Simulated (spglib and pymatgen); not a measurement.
This cell was written in a non-standard basis with a shifted origin.

```cif
data_H4Mn2O16S4
_chemical_formula_sum 'H4 Mn2 O16 S4'
_space_group_name_H-M_alt 'P 1'
_space_group_IT_number 1
_cell_length_a 11.44913
_cell_length_b 5.13912
_cell_length_c 9.89988
_cell_angle_alpha 121.273
_cell_angle_beta 46.341
_cell_angle_gamma 96.491
loop_
_space_group_symop_operation_xyz
  'x, y, z'
loop_
_atom_site_label
_atom_site_type_symbol
_atom_site_fract_x
_atom_site_fract_y
_atom_site_fract_z
_atom_site_occupancy
H1 H 0.69132 0.18399 0.68806 1
H2 H 0.87872 0.55559 0.00066 1
H3 H 0.19132 0.72019 0.72426 1
H4 H 0.37872 0.09179 0.03686 1
Mn1 Mn 0.53502 0.13789 0.36246 1
Mn2 Mn 0.03502 0.63789 0.36246 1
O1 O 0.22812 0.60629 0.04456 1
O2 O 0.46412 0.36359 0.28186 1
O3 O 0.75462 0.67889 0.98766 1
O4 O 0.72812 0.35589 0.29416 1
O5 O 0.15022 0.72359 0.66226 1
O6 O 0.65022 0.39359 0.83226 1
O7 O 0.84192 0.66949 0.68036 1
O8 O 0.10592 0.10919 0.14006 1
O9 O 0.96412 0.16659 0.58486 1
O10 O 0.41982 0.88219 0.89266 1
O11 O 0.34192 0.91989 0.43076 1
O12 O 0.25462 0.48929 0.29806 1
O13 O 0.81542 0.78649 0.42686 1
O14 O 0.91982 0.55219 0.06266 1
O15 O 0.31542 0.59689 0.73726 1
O16 O 0.60592 0.91219 0.44306 1
S1 S 0.75732 0.65419 0.31826 1
S2 S 0.81272 0.47779 0.76286 1
S3 S 0.31272 0.62159 0.40666 1
S4 S 0.25732 0.79799 0.96206 1
```

Problem. Determine the space group and list the independent atoms.

Solution. Monoclinic, point group 2/m, Pearson symbol mP26; the primitive cell holds 26 atoms. Sites, in one of the equivalent choices of origin:

Space group P2₁/c (No. 14); a = 5.139 Å, b = 8.462 Å, c = 8.520 Å, α = 90.00°, β = 116.82°, γ = 90.00°

```csv
atom,site,symmetry,x,y,z
Mn,2a,-1,0.0000,0.0000,0.0000
H,4e,1,0.5642,0.0181,0.3437
S,4e,1,0.3382,0.3219,0.2777
O,4e,1,0.3293,0.4150,0.1152
O,4e,1,0.3772,0.8485,0.0709
O,4e,1,0.0932,0.3752,0.3069
O,4e,1,0.3038,0.1552,0.2196
```

Coordinates from mp-24069 of the Materials Project (computed, not measured). Worked out with spglib and pymatgen to 0.01 Å.
